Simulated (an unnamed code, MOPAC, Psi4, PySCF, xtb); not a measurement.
Pair of molecules: AsH3 (SMILES [AsH3]) (first 4 atoms) with C3H8 (SMILES CCC); geometry from B3LYP-D3(BJ)/def2-TZVP, rigid monomers moved along the line of their centres of mass till As1···C6 is 3.37 Å.
(charge 0, multiplicity 1):
```xyz
15

As    -0.3378    -0.1415    -0.3731
H      0.0443     0.0141    -1.8420
H      0.7288    -1.2070    -0.1492
H      0.6085     0.9752     0.0512
C      0.6200    -0.8426     4.2924
C      0.1306    -0.2840     2.9589
C     -0.7145     0.9764     3.1190
H      1.2223    -1.7424     4.1539
H      1.2323    -0.1094     4.8232
H     -0.2208    -1.1001     4.9412
H     -0.4527    -1.0483     2.4367
H      0.9915    -0.0670     2.3195
H     -1.0621     1.3518     2.1550
H     -1.5947     0.7811     3.7364
H     -0.1431     1.7727     3.6025
```

Counterpoise-corrected where a basis set is named; no monomer relaxation. Rows marked so take none.

Correlated levels freeze the cores. Filled d and f shells under p-block atoms count as core. Rows in 3-21G carry no dispersion term and start afresh at each structure; the Pople sets are all-electron and without relativity. The state reached by PM3 isn't checked.

Run with the unnamed code (Gaussian orbitals); MOPAC for PM3 (differences of heats of formation); Psi4 for SAPT; PySCF for 3-21G rows, the dispersion terms; xtb for the GFN methods. Each number belongs to the level named beside it.

```json
[
 {"level": "GFN-FF", "interaction energy (meV)": "-15.3"},
 {"level": "PM3", "interaction energy (meV)": "302.4"},
 {"level": "GFN1-xTB", "interaction energy (meV)": "-51.1"},
 {"level": "r2SCAN/def2-TZVPPD", "interaction energy (meV)": "18.2"},
 {"level": "B3LYP/3-21G (no counterpoise)", "interaction energy (meV)": "48.0"},
 {"level": "B3LYP-D3(BJ)/def2-TZVPPD", "interaction energy (meV)": "-28.0"},
 {"level": "B3LYP-D4/def2-TZVPPD", "interaction energy (meV)": "-15.8"},
 {"level": "CCSD/aug-cc-pVDZ", "interaction energy (meV)": "…"},
 {"level": "SAPT0/aug-cc-pVDZ", "interaction energy (meV)": "…"}
]
```

### Question
Complete the blanks.

### Answer

- CCSD/aug-cc-pVDZ, interaction energy (meV): 31.8
- SAPT0/aug-cc-pVDZ, interaction energy (meV): -23.6

The unnamed code is a quantum-chemistry and plane-wave program.
